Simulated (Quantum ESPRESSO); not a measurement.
## A self-consistent single point of a sheet of TiTe₂ (3 atoms in the cell) with Quantum ESPRESSO

Computed with PBE, SSSP 1.1.2 efficiency (PBE) pseudopotentials (plane waves; Quantum ESPRESSO).

This input was run:

```fortran
&control
   calculation = 'scf'
   prefix = 'TiTe2'
   outdir = './work'
   pseudo_dir = './'
   tprnfor = .true.
   tstress = .true.
/
&system
   ibrav = 0
   nat = 3
   ntyp = 2
   ecutwfc = 50
   ecutrho = 400
   occupations = 'smearing'
   smearing = 'fd'
   degauss = 0.0073499
/
&electrons
   conv_thr = 1.0d-9
   mixing_beta = 0.3
/
ATOMIC_SPECIES
Ti    47.8670  ti_pbe_v1.4.uspp.F.UPF
Te   127.6000  Te_pbe_v1.uspp.F.UPF
ATOMIC_POSITIONS angstrom
Ti    0.041714393    0.017324949    8.620394597
Te   -0.055868457    2.271294032   10.206428520
Te    1.963974964    1.088564019    6.929121883
K_POINTS automatic
9 9 1  0 0 0
CELL_PARAMETERS angstrom
   3.899635000     0.000000000     0.000000000
  -1.949818000     3.377183000     0.000000000
   0.000000000     0.000000000    17.170630000
```

Log, with long lists cut:

```
     G-vector sticks info
     --------------------
     sticks:   dense  smooth     PW     G-vecs:    dense   smooth      PW
     Sum        1507     745    211               206397    73011   11461

     bravais-lattice index     =            0
     lattice parameter (alat)  =       7.3692  a.u.
     unit-cell volume          =    1526.0241 (a.u.)^3
     number of atoms/cell      =            3
     number of atomic types    =            2
     number of electrons       =        24.00
     number of Kohn-Sham states=           16
     kinetic-energy cutoff     =      50.0000  Ry
     charge density cutoff     =     400.0000  Ry
     scf convergence threshold =      1.0E-09
     mixing beta               =       0.3000
     number of iterations used =            8  plain     mixing
     Exchange-correlation= SLA  PW   PBE  PBE
                           (   1   4   3   4   0   0   0)

     crystal axes: (cart. coord. in units of alat)
               a(1) = (   1.000000   0.000000   0.000000 )
               a(2) = (  -0.500000   0.866025   0.000000 )
               a(3) = (   0.000000   0.000000   4.403138 )

     reciprocal axes: (cart. coord. in units 2 pi/alat)
               b(1) = (  1.000000  0.577350 -0.000000 )
               b(2) = (  0.000000  1.154701  0.000000 )
               b(3) = (  0.000000 -0.000000  0.227111 )

     ./ti_pbe_v1.4.uspp.F.UPF
     Pseudo is Ultrasoft + core correction, Zval = 12.0
     Using radial grid of  851 points,  6 beta functions with:
     Q(r) pseudized with  6 coefficients,  rinner =    1.000   1.000   1.000
                                                       1.000   1.000

     ./Te_pbe_v1.uspp.F.UPF
     Pseudo is Ultrasoft + core correction, Zval =  6.0
     Using radial grid of  891 points,  5 beta functions with:
     Q(r) pseudized with  6 coefficients,  rinner =    1.800   1.800   1.800
                                                       1.800   1.800

     atomic species   valence    mass     pseudopotential
     Ti               12.00    47.86700     Ti( 1.00)
     Te                6.00   127.60000     Te( 1.00)

     No symmetry found

   Cartesian axes

     site n.     atom                  positions (alat units)
         1        Ti     tau(   1) = (   0.0106970   0.0044427   2.2105645  )
         2        Te     tau(   2) = (  -0.0143266   0.5824376   2.6172779  )
         3        Te     tau(   3) = (   0.5036305   0.2791451   1.7768642  )

     number of k points=    41  Fermi-Dirac smearing, width (Ry)=  0.0073
                       cart. coord. in units 2pi/alat
        k(    1) = (   0.0000000   0.0000000   0.0000000), wk =   0.0246914
        k(    2) = (   0.0000000   0.1283001   0.0000000), wk =   0.0493827
        k(    3) = (   0.0000000   0.2566001   0.0000000), wk =   0.0493827
   [... 38 lines left out ...]

     Dense  grid:   206397 G-vectors     FFT dimensions: (  48,  48, 216)

     Smooth grid:    73011 G-vectors     FFT dimensions: (  36,  36, 150)

     Initial potential from superposition of free atoms

     starting charge      22.9995, renormalised to      24.0000

     negative rho (up, down):  2.398E-03 0.000E+00

     Self-consistent Calculation

     iteration #  1     ecut=    50.00 Ry     beta= 0.30
     Davidson diagonalization with overlap
     ethr =  1.00E-02,  avg # of iterations =  2.0

     negative rho (up, down):  1.686E-03 0.000E+00

     total energy              =    -172.26146399 Ry
     estimated scf accuracy    <       0.47813355 Ry

     iteration #  2     ecut=    50.00 Ry     beta= 0.30
     Davidson diagonalization with overlap
     ethr =  1.99E-03,  avg # of iterations =  4.0

     negative rho (up, down):  1.714E-03 0.000E+00

     total energy              =    -172.33860838 Ry
     estimated scf accuracy    <       0.71629546 Ry

     iteration #  3     ecut=    50.00 Ry     beta= 0.30
     Davidson diagonalization with overlap
     ethr =  1.99E-03,  avg # of iterations =  2.0

     negative rho (up, down):  1.546E-03 0.000E+00

     total energy              =    -172.36978628 Ry
     estimated scf accuracy    <       0.04615654 Ry

   [... 13 blocks of this kind left out ...]

     iteration # 17     ecut=    50.00 Ry     beta= 0.30
     Davidson diagonalization with overlap
     ethr =  8.85E-12,  avg # of iterations =  4.2

     negative rho (up, down):  1.023E-03 0.000E+00

     total energy              =    -172.39525877 Ry
     estimated scf accuracy    <          1.5E-09 Ry

     iteration # 18     ecut=    50.00 Ry     beta= 0.30
     Davidson diagonalization with overlap
     ethr =  6.32E-12,  avg # of iterations =  1.2

     negative rho (up, down):  1.023E-03 0.000E+00

     End of self-consistent calculation

          k = 0.0000 0.0000 0.0000 (  9163 PWs)   bands (ev):

   -58.0703 -34.3127 -34.3081 -34.2827 -12.2305 -11.2325  -4.3420  -2.3030
    -2.2487  -1.3631  -0.1854  -0.1751   0.2230   0.3653   0.4553   2.7342

          k = 0.0000 0.1283 0.0000 (  9141 PWs)   bands (ev):

   -58.0701 -34.3160 -34.3091 -34.2820 -12.1133 -11.1687  -4.2107  -2.6799
    -2.2655  -1.1106  -0.9542  -0.5240  -0.0084   0.6192   0.7359   2.1424

   [... 39 blocks of this kind left out ...]

     the Fermi energy is    -0.4450 ev

!    total energy              =    -172.39525877 Ry
     estimated scf accuracy    <          8.8E-11 Ry
     smearing contrib. (-TS)   =      -0.00279108 Ry
     internal energy E=F+TS    =    -172.39246769 Ry

     The total energy is F=E-TS. E is the sum of the following terms:
     one-electron contribution =    -515.19353759 Ry
     hartree contribution      =     258.07621986 Ry
     xc contribution           =     -46.88639419 Ry
     ewald contribution        =     131.61124422 Ry

     convergence has been achieved in  18 iterations

     negative rho (up, down):  1.023E-03 0.000E+00

     Forces acting on atoms (cartesian axes, Ry/au):

     atom    1 type  1   force =    -0.01122919   -0.00126226   -0.01878499
     atom    2 type  2   force =     0.01309837   -0.00449566    0.02346194
     atom    3 type  2   force =    -0.00186919    0.00575793   -0.00467695

     Total force =     0.035796     Total SCF correction =     0.000014

     negative rho (up, down):  1.023E-03 0.000E+00
          total   stress  (Ry/bohr**3)                   (kbar)     P=       -1.36
  -0.00003653  -0.00001270   0.00002963           -5.37       -1.87        4.36
  -0.00001270  -0.00004682  -0.00002088           -1.87       -6.89       -3.07
   0.00002963  -0.00002088   0.00005570            4.36       -3.07        8.19

   JOB DONE.
```

The run converged in 18 iterations.

The starting cell was generated: these elements placed on a structure prototype, without a prior relaxation; it need not be a known phase or ordering of this composition. Its atoms were displaced at random. Spin polarisation is off, so a magnetic state, if there is one, cannot be reached.

Cost on one core of a shared machine: roughly 3 min.
